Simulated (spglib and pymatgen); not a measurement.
```cif
data_Li6Mg6
_chemical_formula_sum 'Li6 Mg6'
_space_group_name_H-M_alt 'C2'
_space_group_IT_number 5
_space_group_name_Hall 'C 2y'
_cell_length_a 9.19982
_cell_length_b 5.41401
_cell_length_c 5.83242
_cell_angle_alpha 90.000
_cell_angle_beta 120.563
_cell_angle_gamma 90.000
loop_
_atom_site_label
_atom_site_type_symbol
_atom_site_symmetry_multiplicity
_atom_site_Wyckoff_symbol
_atom_site_fract_x
_atom_site_fract_y
_atom_site_fract_z
_atom_site_occupancy
Li1 Li 4 c 0.33579 0.32883 0.00318 1
Li2 Li 2 b 0.50000 0.00506 0.50000 1
Mg1 Mg 2 a 0.00000 0.33276 0.00000 1
Mg2 Mg 4 c 0.16683 0.00226 0.50143 1
```

### Question
How many optical modes are there at Γ, of which symmetry, and which show in IR and Raman spectra?

### Answer
Point group 2, 6 atoms in the primitive cell, 18 modes. Γ = 8A + 10B. Acoustic: A + 2B. IR active: 7A + 8B. Raman active: 7A + 8B. Silent: none. (Labels as in phonopy's character tables, standard setting.)

The structure is the DFT-relaxed one (GGA, GGA+U or r2SCAN) of Materials Project entry mp-1094589. Worked out with spglib and pymatgen to 0.01 Å.
